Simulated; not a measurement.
Output of an unnamed-code run (abridged):

```
WARN the atoms were moved onto the symmetric positions of the space group found under crystal.symmetry.tolerance 1.0e-5 (fractional …
WARN output.stress: scf.convergence.dr2_threshold = 1e-7 eV (the SCF's general default) is looser than the 3e-10 eV advised for a printed stress (1e-10 eV for …
WARN output.stress: scf.exx.energy_threshold = 1e-6 eV is looser than the 3e-8 eV advised for a stress under a hybrid functional (1e-8 eV for each atom of the …
WARN dft: RAYON_NUM_THREADS=1 ignored (pool sized by the plan → 1); use --threads N
Pseudopotentials: kind: paw
Pseudopotential: Mn, paw, valence charge 15
Pseudopotential: Br, paw, valence charge 7
Crystal: 3 atoms, lattice volume = 88.415 Å³
Basis set: ecut = 420 eV, 1763 PW (Γ), exchange–correlation on 54×54×90 points (8 copies of the dense FFT grid, shifted against one another)
Bands: 21, of which v1, the nominal top of the filled ones, is band 15 counted from 1 (14 counted from 0)
Symmetry: 12 space group operations
Space group: P-3m1 (ITA 164), of the structure as read, at distance tolerance 4.5e-5 Å
Magnetic group: BNS 164.85 (UNI 1315), of the structure as read, at distance tolerance 4.5e-5 Å
k-points: 8 of 32
PAW frozen core: Mn, regenerated for the run's functional, and the local potential with it
PAW frozen core: Br, regenerated for the run's functional, and the local potential with it
Initial density: superposition of atomic densities (chi_scale 0.1, normalization cell, long waves kept (reshape's long-wave potential 0.23 eV rms))
Starting moments: Σ|m| = 4 μB on 1 of 3 sites
Initial wavefunctions: pseudopotential atomic-orbital guess
Eigensolver: davidson
Functional: x = pbe(κ = 0.804, μ = 0.2195149727645171), c = pbe(β = 0.06672455060314922), warm-up for x = pbe(κ = 0.804, μ = 0.2195149727645171) + 0.25 (exact − pbe) at short range (hse, ω = 0.20786987370883472 Å⁻¹), c = pbe(β = [...]
   [... inner SCF lines left out ...]
SCF 1 stopped early in 10 iterations: F = -9467.538428 eV  dr2 = 6.86e-5
Functional: x = pbe(κ = 0.804, μ = 0.2195149727645171) + 0.25 (exact − pbe) at short range (hse, ω = 0.20786987370883472 Å⁻¹), c = pbe(β = 0.06672455060314922); HSE06 as pw.x's `hse` composes it (authors' and Libxc's form: `xc: wpbeh`)
Exchange kernel: α = 0.2500, screened, ω = 0.2079 Å⁻¹, Wigner–Seitz truncation, v(0) = 1020.4778 eV·Å³, q-mesh 4×4×2, nearest image of the exchange supercell L = 13.18 Å, pair-density grid 20×20×30, without the augmentation charges, whose exchange [...]
SCF 2 stopped early in 6 iterations: F = -9471.930566 eV  dr2 = 2.36e-6
hybrid outer 1: dexx = +3.519e-2 eV, tail = 1.24e-4 eV
Exchange kernel: α = 0.2500, screened, ω = 0.2079 Å⁻¹, Wigner–Seitz truncation, v(0) = 1020.4778 eV·Å³, q-mesh 4×4×2, nearest image of the exchange supercell L = 13.18 Å, pair-density grid 20×20×30, without the augmentation charges, whose exchange [...]
SCF 3 converged in 8 iterations: F = -9471.930338 eV  dr2 = 7.66e-11
hybrid outer 2: dexx = +2.320e-6 eV, tail = 1.21e-7 eV, Δε = 6.59e-3 eV (about 2.37e-4 eV left of the loop's levels), ΔF = 7.47e-3 eV/Å (tail 1.65e-3)
Exchange kernel: α = 0.2500, screened, ω = 0.2079 Å⁻¹, Wigner–Seitz truncation, v(0) = 1020.4778 eV·Å³, q-mesh 4×4×2, nearest image of the exchange supercell L = 13.18 Å, pair-density grid 20×20×30, without the augmentation charges, whose exchange [...]
SCF 4 converged in 4 iterations: F = -9471.930338 eV  dr2 = 9.39e-11
hybrid outer 3: dexx = +2.357e-9 eV, tail = 2.94e-10 eV, Δε = 2.03e-4 eV (about 1.74e-5 eV left of the loop's levels), ΔF = 6.37e-5 eV/Å (tail 1.24e-4)
Stability not checked (fock_operator)
hybrid SCF converged: 3 outer / 18 inner (+10 warm-up), last move |dexx| = 2.36e-9 eV, tail = 2.94e-10 eV
Magnetization: 5.0000 μB (17.0000 up, 12.0000 down)
Absolute magnetization: 5.0034 μB (∫|ρ↑−ρ↓|, with the PAW one-centre terms)
Spin contamination: 0.0071 ħ² per cell (⟨S²⟩ above its minimum at these occupations)
Per-site moments (μB) at R_I (Å): [(4.605477061613176, 1.129982874506919), (0.06661919553527257, 1.129982874506919), (0.0666191955352725, 1.129982874506919)]
Free energy (F): -9471.930338 eV
Frozen-core exchange: fock
Harris-Foulkes:  -9471.930338 eV  (|F-HF|=6.73e-11)
Internal energy: -9471.930338 eV  (E = F + TS)
E sigma→0 (E₀):  -9471.930338 eV
Fermi energy:    4.665958 eV
--- Per-component energies (eV) ---
  E_band       = -495.244093
  E_kinetic    = 562.118793
  E_local      = -3851.926435  (includes V_loc(G=0)·N_el)
  E_nonlocal   = 396.496720
  E_hartree    = 1572.581975
  E_xc         = -503.640946
  E_vxc        = -276.550273  (∫ρ·V_xc dr)
  E_exx        = -93.468998  (= α·E_x^exact, valence–valence)
  E_paw        = -5848.442689  (= ΣΔE_a)
  E_vpaw       = -283.608476  (= ΣTr[D̂ρ^β])
  E_aug_tail   = -0.000010  (compensation charges beyond the density's cutoff)
  E_ewald      = -1704.725747
  E_core_change = -0.922999  (= ΣΔE_core)
  E_smearing   = -0.000000  (= −TS)
  E_closure    = -0.000000  (closes the sum)
  Σ components = -9471.930338   (vs F -9471.930338, Δ=0.00e0)
--- Forces (eV/Å), atoms counted from 1 ---
  atom   1  Mn     0.00000000     0.00000000     0.00000000
  atom   2  Br     0.00000000    -0.00000000    -0.28225024
  atom   3  Br    -0.00000000     0.00000000     0.28225024
  max |Σ_I F_I| component: 5.55e-17 eV/Å
--- Stress (GPa, compression-positive) ---
       -1.273396       0.000000       0.000000
        0.000000      -1.273396      -0.000000
        0.000000      -0.000000      -1.135140
  P = ⅓ Tr σ = -1.2273 GPa (-12.273 kbar)
  The stress holds the Pulay correction. Without it, at fixed plane waves, as pw.x and ABINIT print it: P = -1.3274 GPa
--- Band table (eV; the first three rows and the last of 16) ---
  k-point 0 ↑: bands = ["-83.5832", "-51.0075", "-50.9995", "-50.9995", "-12.9243", "-12.3116", "-2.1067", "-1.7001", "-1.7001", "-0.8361", "-0.8361", "-0.1771", "1.6318", "1.6318", "1.7218", "2.4839", "2.4839", "6.9525", "8.8318", "11.9248", "11.9248"]
  k-point 1 ↑: bands = ["-83.5832", "-51.0075", "-50.9995", "-50.9995", "-12.8403", "-12.4146", "-1.7974", "-1.6953", "-1.6953", "-0.8364", "-0.8364", "0.0828", "0.7419", "1.5750", "1.5750", "2.5471", "2.5471", "8.0936", "8.7617", "11.7983", "11.7983"]
  k-point 2 ↑: bands = ["-83.5831", "-51.0073", "-51.0005", "-50.9997", "-12.6674", "-12.2401", "-1.7703", "-1.6065", "-1.6026", "-1.2143", "-0.8711", "-0.4376", "0.4699", "1.0341", "1.1343", "2.1076", "2.4370", "8.5644", "9.7073", "11.1964", "12.5065"]
  k-point 7 ↓: bands = ["-77.2938", "-44.2140", "-44.2138", "-44.2119", "-12.1995", "-12.0967", "-1.0819", "-0.6942", "-0.0616", "0.4687", "0.9242", "1.1725", "7.5465", "7.5605", "7.9503", "8.3005", "8.4475", "10.1536", "11.0008", "11.5716", "12.6795"]
```

The structure:

```xyz
3
Lattice="3.9357 0.0000 0.0000 -1.9678 3.4084 0.0000 0.0000 0.0000 6.5911" Properties=species:S:1:pos:R:3 pbc="T T T"
Mn     0.0000     0.0000     0.0000
Br     0.0000     2.2723     1.5300
Br     1.9678     1.1361     5.0611
```
Moments meant for the start (each program seeds them in its own way; μB, in the order of the atoms Mn Br Br): 4.0 0.0 0.0.

Write an input that gives this output.

Other spellings and defaults could give the same log, and not every line can be read from it. The input that was run (DFT, HSE06, plane waves, default PAW files made with PBE):

Input for the unnamed code:
```yaml
crystal:
  lattice:
    - [3.93568600, 0.00000000, 0.00000000]
    - [-1.96784300, 3.40840400, 0.00000000]
    - [0.00000000, 0.00000000, 6.59105500]
  atoms:
    - { symbol: Mn, position: [0.00000000, 0.00000000, 0.00000000], spin: 4.0 }
    - { symbol: Br, position: [0.33333300, 0.66666700, 0.23213000] }
    - { symbol: Br, position: [0.66666700, 0.33333300, 0.76787000] }
basis:
  ecutwfc: 420.0
kpoints:
  mp_grid:
    grid: [4, 4, 2]
hamiltonian:
  xc: hse06
  pseudopotentials:
    kind: paw
magnetization:
  spin_polarized: true
scf:
  occupations:
    method: fermi_dirac
    width: 0.02
output:
  forces: true
  eigenvalues: true
  stress: true
```

The starting cell comes from a database of computed structures (which also holds hypothetical and non-ambient phases and stackings), without a prior relaxation at this level. Its lattice was rescaled by a random factor within 2.5 % of one. With one magnetic atom in the cell only a parallel order is possible. The unnamed code's pressure includes its estimate of the finite-basis (Pulay) stress.

The unnamed code is a first-principles code.
